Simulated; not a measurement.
This concerns the energy of the reaction as written. Reaction: cell B → cell A. The sign is products less reactants.

Cell A: a sheet of composition TiS2, 3 atoms, hexagonal cell of 3.30 Å (9.5 Å²), symmetry P-6m2 within 0.02 Å, 3.0 Å thick under 16 Å of vacuum, in-plane vectors relaxed; planes from bottom to top: S | Ti | S; a model cell; spin state with PBE: run without spin, k-point mesh 12×12×1.
```
CELL_PARAMETERS angstrom
      3.30435     0.00000     0.00000
     -1.65217     2.86165     0.00000
      0.00000     0.00000    18.89863
ATOMIC_POSITIONS crystal
  Ti 0.66667 0.33333 0.50000
  S  0.33333 0.66667 0.42002
  S  0.33333 0.66667 0.57998
```

Cell B: a layer of TiS2 (CdI2 type, P-3m1), 3 atoms, hexagonal cell of 3.36 Å (9.8 Å²), symmetry P-3m1 within 0.02 Å, 2.9 Å thick under 16 Å of vacuum, in-plane vectors held at the crystal's; planes from bottom to top: S | Ti | S; all atoms within 0.5 Å of the crystal's sites, in a cell too small to show a reconstruction; spin state with PBE: run without spin, k-point mesh 10×10×1.
```xyz
3
Lattice="3.3589 0.0000 0.0000 -1.6795 2.9089 0.0000 0.0000 0.0000 18.6880" Properties=species:S:1:pos:R:3 pbc="T T T"
Ti     0.0000     0.0000     9.3440
S      0.0000     1.9393    10.7808
S      1.6795     0.9696     7.9072
```

Computed with an electronic-structure code (plane waves, PAW), its PAW set soft_1, cutoff 420 eV, 500 eV for r2SCAN. The structures are at rest with PBE+D3(BJ), within the held lattices; other levels are single points on them. HSE06 runs on coarser k-point meshes, mended by the PBE difference between the two meshes. Neutral cells; Fermi-Dirac smearing of at most 0.05 eV in the solids, energies taken to zero width. The lattices are those relaxed with PBE+D3(BJ), so at other levels the solids can be strained, which adds to the spread. A dispersion term (D3(BJ), or D4 for r2SCAN) was computed beside these levels and is taken off wherever the name lacks it. Space groups of crystals are read within 0.01 Å. Nuclei at rest; no vibrational terms. The cells' k-point meshes differ in density, so the last digit is unsettled. Cell A has symmetry P-6m2 within 0.02 Å and got no random move, so less symmetric positions, which may lie lower, weren't tried.

Q: What is the computed value (r2SCAN)?

A: 0.47 eV, for cell B → cell A.

Q: What do the other levels give, and how wide is the spread?

A: 
```json
[
 {"Level": "PBE", "value (eV)": "0.43", "less r2SCAN": "-0.04"},
 {"Level": "PBE+D3(BJ)", "value (eV)": "0.42", "less r2SCAN": "-0.05"},
 {"Level": "r2SCAN+D4", "value (eV)": "0.47", "less r2SCAN": "0.00"},
 {"Level": "HSE06", "value (eV)": "0.46", "less r2SCAN": "-0.01"}
]
```

The levels shown span only 0.05 eV, too little to tell them apart.

The program is a code for electronic structure.
